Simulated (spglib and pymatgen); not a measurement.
FeNiPt$_{2}$: tetragonal, a = 3.8579 Å, b = 3.8579 Å, c = 3.6396 Å, α = 90.00°, β = 90.00°, γ = 90.00°.

Q: Give the spacings of the planes (311) and (1 0 -1) and the angle between them.

A: d(311) = 1.157 Å, d(1 0 -1) = 2.647 Å, angle between normals 67.3°; both lie in the zone [-1 4 -1].

Q: Give the spacings of the planes (-1 -1 3) and (1 0 -1) and the angle between them.

A: d(-1 -1 3) = 1.109 Å, d(1 0 -1) = 2.647 Å, angle between normals 149.5°; both lie in the zone [121].

Q: Compute d for (230) and (3 0 -2) and their interplanar angle.

A: d(230) = 1.070 Å, d(3 0 -2) = 1.050 Å, angle between normals 63.1°; both lie in the zone [-6 4 -9].

The structure is the DFT-relaxed one (GGA, GGA+U or r2SCAN) of Materials Project entry mp-13463. Analysis: spglib and pymatgen, 0.01 Å.
